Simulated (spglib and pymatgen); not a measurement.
Space group Pnma (No. 62); a = 7.5515 Å, b = 4.4845 Å, c = 8.6426 Å, α = 90.00°, β = 90.00°, γ = 90.00°

| atom | site | symmetry | x | y | z |
|---|---|---|---|---|---|
| Sr | 4c | .m. | 0.0295 | 0.2500 | 0.6808 |
| Cd | 4c | .m. | 0.1449 | 0.2500 | 0.0657 |
| Pt | 4c | .m. | 0.2703 | 0.2500 | 0.3775 |

Q: Do the factor-group analysis of the Γ-point phonons.

A: Point group mmm, 12 atoms in the primitive cell, 36 modes. Γ = 6Ag + 3B1g + 6B2g + 3B3g + 3Au + 6B1u + 3B2u + 6B3u. Acoustic: B1u + B2u + B3u. IR active: 5B1u + 2B2u + 5B3u. Raman active: 6Ag + 3B1g + 6B2g + 3B3g. Silent: 3Au. (Labels as in phonopy's character tables, standard setting.)

Q: Which tensor components does the point group allow?

A: 
```
Quantity                                                                                Value
------------------------  -------------------------------------------------------------------
Point group                                                                               mmm
Centre of inversion                                                                       yes
Chiral (Sohncke) group                                                                     no
Spontaneous polarisation                                                            forbidden
Dielectric tensor                                       3 independent; non-zero ε11, ε22, ε33
Piezoelectric tensor                                                                 all zero
Elastic tensor            9 independent; non-zero C11, C12, C13, C22, C23, C33, C44, C55, C66
```

(Cartesian frame: a along x, b in the xy plane; Voigt indices.)

Coordinates from mp-1102073 of the Materials Project (computed, not measured). (spglib and pymatgen; tolerance 0.01 Å.)
